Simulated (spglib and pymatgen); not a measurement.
Space group P2₁ (No. 4); a = 7.645 Å, b = 7.636 Å, c = 12.714 Å, α = γ = 90.00°, β = 90.09°

| atom | site | symmetry | x | y | z |
|---|---|---|---|---|---|
| Dy | 2a | 1 | 0.2535 | 0.0042 | 0.0034 |
| Dy | 2a | 1 | 0.0018 | 0.2565 | 0.2462 |
| Dy | 2a | 1 | 0.4980 | 0.2486 | 0.7471 |
| Dy | 2a | 1 | 0.7527 | 0.0026 | 0.4968 |
| Ag | 2a | 1 | 0.4987 | 0.2518 | 0.2100 |
| Ag | 2a | 1 | 0.0024 | 0.2526 | 0.6968 |
| Ag | 2a | 1 | 0.2458 | 0.5030 | 0.0312 |
| Ag | 2a | 1 | 0.2548 | 0.0020 | 0.5281 |
| S | 2a | 1 | 0.0241 | 0.7768 | 0.5360 |
| S | 2a | 1 | 0.4799 | 0.2322 | 0.5287 |
| S | 2a | 1 | 0.2719 | 0.0228 | 0.2215 |
| S | 2a | 1 | 0.7282 | 0.4794 | 0.2131 |
| S | 2a | 1 | 0.2278 | 0.4821 | 0.7208 |
| S | 2a | 1 | 0.2280 | 0.5258 | 0.2869 |
| S | 2a | 1 | 0.0192 | 0.2729 | 0.0290 |
| S | 2a | 1 | 0.4763 | 0.7297 | 0.0362 |

**Question.** Which lines does a powder of this crystal give with Cu Kα radiation (λ = 1.54184 Å)?

**Answer.** Simulated powder pattern, Cu Kα, λ = 1.54184 Å (kinematic, ideal powder, no thermal factors, no anomalous dispersion; the 30 strongest lines at most, above 1 %, up to 2θ = 90°):

| 2θ (°) | I/Imax (%) | hkl |
|---|---|---|
| 17.83 | 7.9 | (-1 1 1) |
| 17.85 | 8.0 | (111) |
| 18.16 | 5.8 | (012)+(102) |
| 27.20 | 29 | (-2 0 2) |
| 27.24 | 88 | (022)+(202) |
| 28.07 | 50 | (004) |
| 30.46 | 4.5 | (014) |
| 33.16 | 100 | (220) |
| 39.14 | 8.9 | (-1 1 5) |
| 39.17 | 8.9 | (115) |
| 43.96 | 28 | (-2 2 4) |
| 44.02 | 28 | (224) |
| 47.58 | 17 | (400) |
| 47.63 | 17 | (040) |
| 49.17 | 7.1 | (026) |
| 52.25 | 7.3 | (315)+(135) |
| 55.67 | 9.1 | (-4 2 2) |
| 55.72 | 18 | (422)+(-2 4 2) |
| 55.74 | 9.1 | (242) |
| 56.11 | 6.5 | (-4 0 4) |
| 56.20 | 6.6 | (404) |
| 56.21 | 13 | (044) |
| 68.65 | 3.8 | (-1 1 9) |
| 68.69 | 3.9 | (119) |
| 69.61 | 10 | (440) |
| 70.89 | 4.9 | (426)+(246) |
| 76.62 | 4.9 | (-4 4 4) |
| 76.69 | 5.0 | (444) |
| 79.27 | 6.8 | (620) |
| 79.35 | 7.0 | (260)+(-4 1 8) |

The structure is the DFT-relaxed one (GGA, GGA+U or r2SCAN) of Materials Project entry mp-1200233. Analysis: spglib and pymatgen, 0.01 Å.
